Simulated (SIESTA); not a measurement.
A self-consistent single point of Li₂Se (P1, 3 atoms in the cell) with SIESTA.

Method: LDA PW92, numerical atomic orbitals DZP, PseudoDojo LDA standard norm-conserving potentials (rewritten from UPF to PSML) run with SIESTA.

```xyz
3
Lattice="0.0000 3.0000 3.0000 3.0000 0.0000 3.0000 3.0000 3.0000 0.0000" Properties=species:S:1:pos:R:3 pbc="T T T"
Li     1.4803     1.4876     1.5221
Li     4.4936     4.5180     4.4626
Se     0.0261    -0.0057     0.0153
```

Reference input (self-consistent single point, DFT, GGA PBE, numerical atomic orbitals DZP, PseudoDojo PBE standard norm-conserving potentials (rewritten from UPF to PSML)): XC.functional = GGA; XC.authors = PBE; potentials = PseudoDojo PBE standard; PAO.BasisSize = DZP; PAO.EnergyShift = 0.005 Ry; MeshCutoff = 400 Ry; kgrid.MonkhorstPack = 5 5 5; OccupationFunction = FD; ElectronicTemperature = 20 meV; PAO.Polarization.NonPerturbative = true; MaxSCFIterations = 150; SCF.Mixer.Method = Pulay. This run's input differs from it in these lines:

```diff
@@ -1,2 +1,2 @@
-# files in the folder: Li.psml Se.psml (PseudoDojo PBE standard)
+# files in the folder: Li.psml Se.psml (PseudoDojo LDA standard)
 SystemName  Li2Se
@@ -23,4 +23,4 @@
 
-XC.functional                GGA
-XC.authors                   PBE
+XC.functional                LDA
+XC.authors                   PW92
 PAO.BasisSize                DZP
```

The program printed (abridged):

```
        iscf     Eharris(eV)        E_KS(eV)     FreeEng(eV)     dDmax    Ef(eV) dHmax(eV)
   scf:    1    -3682.957199    -3687.682634    -3687.682634  0.566141 -7.667214  0.579429
   scf:    2    -3687.693122    -3687.688037    -3687.688037  0.003731 -7.653157  0.460296
   scf:    3    -3687.702139    -3687.697366    -3687.697366  0.014009 -7.619267  0.247038
   scf:    4    -3687.697752    -3687.697569    -3687.697569  0.013984 -5.595642  0.019754
   scf:    5    -3687.697568    -3687.697574    -3687.697574  0.000866 -5.584445  0.014745
   scf:    6    -3687.697580    -3687.697578    -3687.697578  0.000751 -5.588102  0.001095
   scf:    7    -3687.697578    -3687.697578    -3687.697578  0.000063 -5.587649  0.000773
mix: Pulay -- inversion failed, > SVD [rank/size] 5 / 6
   scf:    8    -3687.697578    -3687.697578    -3687.697578  0.000020 -5.587881  0.000034
mix: Pulay -- inversion failed, > SVD [rank/size] 5 / 7
   scf:    9    -3687.697578    -3687.697578    -3687.697578  0.000000 -5.587880  0.000030
SCF Convergence by DM+H criterion
max |DM_out - DM_in|         :     0.0000001300
max |H_out - H_in|      (eV) :     0.0000300158
SCF cycle converged after 9 iterations

Using DM_out to compute the final energy and forces

siesta: E_KS(eV) =            -3687.6976

siesta: E_KS - E_eggbox =     -3687.6976

siesta: Atomic forces (eV/Ang):
     1    0.088734    0.034027   -0.057287
     2    0.052418   -0.075209    0.142105
     3   -0.141202    0.041448   -0.085099
   Tot   -0.000050    0.000265   -0.000281
   Max    0.142105
   Res    0.088071    sqrt( Sum f_i^2 / 3N )
   Max    0.142105    constrained

Stress tensor Voigt[x,y,z,yz,xz,xy] (kbar):       18.70       18.44       18.31       -0.38       -1.44        2.30
(Free)E + p*V (eV/cell)    -3688.3205
Target enthalpy (eV/cell)    -3687.6976

   [... lines left out ...]
siesta: FreeEng =     -3687.697578
siesta: Cell volume =         54.000000 Ang**3
siesta:         -18.48100720        -24.60878618  kBar
   [... lines left out ...]
               4dxz    4dx2-y2
   3 16.276   1.653   0.091   1.462   1.463   1.463   0.049   0.049   0.049
              2.002   2.002   2.001   2.002   2.001  -0.005  -0.005   0.003

             -0.005   0.003

mulliken: Qtot =       22.000

Mulliken Atomic Populations:
Atom #   charge [q] valence [e]  Species
     1     0.138589    2.861411  Li
     2     0.137517    2.862483  Li
     3    -0.276106   16.276106  Se
 Total    -0.000000
```

The run converged in 9 iterations. Against the reference run the pressure goes from 0.80 to -1.85 GPa, the largest force goes from 0.180 to 0.170 eV/Å and the gap on the mesh goes from 3.354 to 3.235 eV.

The starting cell has typed, rounded lattice constants, without a prior relaxation at this level. Its atoms were displaced at random from the sites of space group no. 225. Values carry the incompleteness of an atom-centred basis.

Cost on one core of a shared machine: roughly 30 s.
